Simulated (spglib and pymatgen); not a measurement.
Space group P6/mmm (No. 191); a = 3.0711 Å, b = 3.0711 Å, c = 6.5653 Å, α = 90.00°, β = 90.00°, γ = 120.00°

```tsv
atom	site	symmetry	x	y	z
Ti	1b	6/mmm	0.0000	0.0000	0.5000
Nb	1a	6/mmm	0.0000	0.0000	0.0000
B	4h	3m.	0.3333	0.6667	0.2592
```

Task: Do the factor-group analysis of the Γ-point phonons.

Result: Point group 6/mmm, 6 atoms in the primitive cell, 18 modes. Γ = A1g + B1g + E1g + E2g + 3A2u + B2u + 3E1u + E2u. Acoustic: A2u + E1u. IR active: 2A2u + 2E1u. Raman active: A1g + E1g + E2g. Silent: B1g + B2u + E2u. (Labels as in phonopy's character tables, standard setting.)

Coordinates from mp-1216692 of the Materials Project (computed, not measured). Worked out with spglib and pymatgen to 0.01 Å.
